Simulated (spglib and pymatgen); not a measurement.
Ba(Sb$_{3}$Os)$_{4}$ in Im-3

```cif
data_Ba2Os8Sb24
_chemical_formula_sum 'Ba2 Sb24 Os8'
_space_group_name_H-M_alt 'Im-3'
_space_group_IT_number 204
_space_group_name_Hall '-I 2 2 3'
_cell_length_a 9.40517
_cell_length_b 9.40517
_cell_length_c 9.40517
_cell_angle_alpha 90.000
_cell_angle_beta 90.000
_cell_angle_gamma 90.000
loop_
_atom_site_label
_atom_site_type_symbol
_atom_site_symmetry_multiplicity
_atom_site_Wyckoff_symbol
_atom_site_fract_x
_atom_site_fract_y
_atom_site_fract_z
_atom_site_occupancy
Ba1 Ba 2 a 0.00000 0.00000 0.00000 1
Sb1 Sb 24 g 0.00000 0.34335 0.15903 1
Os1 Os 8 c 0.25000 0.25000 0.25000 1
```

Describe the stacking of atomic layers parallel to (111) and the surface mesh of an ideal cut.

Surface mesh 13.301 Å × 13.301 Å, angle 120.0°, area 153.21 Å². The stacking repeats (up to a lateral shift) every 2.715 Å. Layers (atoms within 0.1 Å grouped), per mesh:

```tsv
layer	height (Å)	atoms	gap to next (Å)
1	0.01	Sb6 Ba	1.00
2	1.01	Sb3	0.36
3	1.37	Os4	0.36
4	1.73	Sb3	1.00
```

The structure is the DFT-relaxed one (GGA, GGA+U or r2SCAN) of Materials Project entry mp-1106056. By spglib and pymatgen, symprec 0.01 Å.
